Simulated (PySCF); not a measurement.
Gas-phase reaction: F2 + 3 SiH2 → SiHF2 + Si2H5

Method: PySCF energies plus ideal-gas RRHO corrections (1 bar). † marks an energy on the PBE0/def2-TZVP geometry and frequencies; other levels use their own. 6-31G* has spherical d functions here. Open shells (unrestricted): SiHF2 (multiplicity 2), Si2H5 (multiplicity 2); the rest are closed-shell singlets. B3LYP is the form with VWN-RPA correlation. SiHF2, Si2H5: computed as isolated molecules; such fragments, hydroxides, amides, oligomers or adducts are transient or little studied in the gas.

B3LYP/6-31G* gives ΔH°(298 K) = -1099 kJ.

Task: What do ωB97X-V/def2-TZVP†, r2SCAN/def2-TZVP†, PBE/def2-TZVP† give?

Result: ωB97X-V/def2-TZVP†: -1176 kJ; r2SCAN/def2-TZVP†: -1243 kJ; PBE/def2-TZVP†: -1150 kJ. For scale, ΔH°(298 K) is -1099 kJ at this level, -1134 kJ at ωB97M-V/def2-TZVP†, and runs from -1248 to -945 kJ over the 20 levels computed († marks an energy on the PBE0/def2-TZVP geometry).
